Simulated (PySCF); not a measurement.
Gas-phase reaction: BH3 + 2 BCl3 + 3 NH → 3 BCl2NH2

Computed with PySCF and rigid-rotor harmonic-oscillator thermochemistry at 1 bar. † marks an energy on the PBE0/def2-TZVP geometry and frequencies; other levels use their own. CCSD(T) freezes the core. 6-31G* has spherical d functions here. Open shells (unrestricted): NH (multiplicity 3); the rest are closed-shell singlets. B3LYP is the form with VWN-RPA correlation. BCl2NH2: computed as isolated molecules; such fragments, hydroxides, amides, oligomers or adducts are transient or little studied in the gas. CCSD(T) isn't extrapolated to the basis-set limit.

```
level               ΔH°(298 K), kJ
------------------  --------------
B3LYP/6-31G*                 -1521
BLYP/def2-TZVP†                  …
CCSD(T)/def2-SVP†                …
PBE/def2-TZVP†               -1629
LDA/def2-TZVP†                   …
ωB97X-V/def2-TZVP†           -1594
```

Question: Complete the blanks.

Answer: 
- BLYP/def2-TZVP†, ΔH°(298 K), kJ: -1541
- CCSD(T)/def2-SVP†, ΔH°(298 K), kJ: -1502
- LDA/def2-TZVP†, ΔH°(298 K), kJ: -1926
